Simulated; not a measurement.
This concerns the formation energy of AlP (wurtzite, P6₃mc) from the elements. Reaction: P (black phosphorus) + Al (fcc) → AlP (wurtzite). A negative value means that the right-hand side lies lower. The value is per atom of the solid.

AlP (wurtzite, P6₃mc), 4 atoms in the cell, strained: lattice held at the given values; this is a cell whose start was taken from, or built on, an entry of a structure database, and that this text hasn't matched to a measured one, k-point mesh 9×9×5 on the run's own vectors.
```
CELL_PARAMETERS angstrom
      3.86348     0.00000     0.00000
     -1.93174     3.34587     0.00000
      0.00000     0.00000     6.34144
ATOMIC_POSITIONS crystal
  Al 0.33333 0.66667 0.00007
  Al 0.66667 0.33333 0.50007
  P  0.33333 0.66667 0.37493
  P  0.66667 0.33333 0.87493
```

P (black phosphorus, Cmce), 4 atoms in the cell, k-point mesh 10×8×10 on the run's own vectors. Conventional cell: a = 3.323 Å, b = 10.194 Å, c = 4.161 Å, α = β = γ = 90.00°.

Al (fcc, Fm-3m), 1 atom in the cell, k-point mesh 26×26×26 on the run's own vectors. Conventional cell: a = b = c = 3.983 Å, α = β = γ = 90.00°.

All numbers come from an electronic-structure code, plane waves with PAW, the program's default PAW set, cutoff 420 eV. The structures are at rest with PBE+D3(BJ), within the held lattices; other levels are single points on them. HSE06 runs on coarser k-point meshes, mended by the PBE difference between the two meshes. Some cells are metallic or hold partly filled levels, where a hybrid on a coarse mesh is less sure. Neutral cells; Fermi-Dirac smearing of at most 0.10 eV in the solids, energies taken to zero width. The lattices are those relaxed with PBE+D3(BJ) or held as stated, so at other levels the solids can be strained, which adds to the spread. A dispersion term (D3(BJ), or D4 for r2SCAN) was computed beside these levels and is taken off wherever the name lacks it. The PAW files were made for PBE and serve at the other functionals too. Space groups of crystals are read within 0.01 Å. No zero-point or thermal terms.

**Question.** Predict the value from PBE+D3(BJ).

**Answer.** -0.58 eV/atom, for P (black phosphorus) + Al (fcc) → AlP (wurtzite).

**Question.** How does the value move with the functional?

**Answer.** 
```
Functional  value (eV/atom)  less PBE+D3(BJ)
----------  ---------------  ---------------
HSE06                 -0.75            -0.17
```

The levels shown span 0.17 eV/atom, from HSE06 (-0.75) to PBE+D3(BJ) (-0.58).
